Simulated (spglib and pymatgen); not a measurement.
A powder of KV3(PbO3)4 is hexagonal.

Simulated powder pattern, Cu Kα, λ = 1.54184 Å (kinematic, ideal powder, no thermal factors, no anomalous dispersion; the 18 strongest lines at most, above 1 %, up to 2θ = 90°):

| 2θ (°) | I/Imax (%) |
|---|---|
| 15.36 | 20 |
| 19.82 | 22 |
| 20.83 | 39 |
| 23.60 | 22 |
| 25.64 | 19 |
| 26.32 | 25 |
| 28.90 | 100 |
| 29.31 | 59 |
| 29.92 | 42 |
| 39.88 | 14 |
| 42.38 | 22 |
| 43.63 | 13 |
| 44.91 | 34 |
| 45.75 | 32 |
| 47.20 | 31 |
| 48.28 | 11 |
| 57.96 | 16 |
| 58.67 | 17 |

Q: What lattice and cell parameters give these lines?

A: Centring P, a = 10.3452 Å, b = 10.3452 Å, c = 7.5403 Å, α = 90.00°, β = 90.00°, γ = 120.00°. Lines: 15.36° (1 0 -1 1), 19.82° (2 0 -2 0), 20.83° (1 1 -2 1), 23.60° (0002), 25.64° (1 0 -1 2), 26.32° (1 2 -3 0)+(2 1 -3 0), 28.90° (1 2 -3 1)+(2 1 -3 1), 29.31° (1 1 -2 2), 29.92° (3 0 -3 0), 39.88° (1 1 -2 3), 42.38° (2 2 -4 2), 43.63° (1 3 -4 2)+(3 1 -4 2), 44.91° (2 1 -3 3)+(1 2 -3 3), 45.75° (3 2 -5 1)+(2 3 -5 1), 47.20° (4 0 -4 2), 48.28° (0004), 57.96° (2 3 -5 3)+(3 2 -5 3), 58.67° (1 5 -6 1)+(5 1 -6 1). The structure behind the pattern has space group P6₃ (No. 173); the lines alone need not fix it.

The structure is the DFT-relaxed one (GGA, GGA+U or r2SCAN) of Materials Project entry mp-1223484. (spglib and pymatgen; tolerance 0.01 Å.)
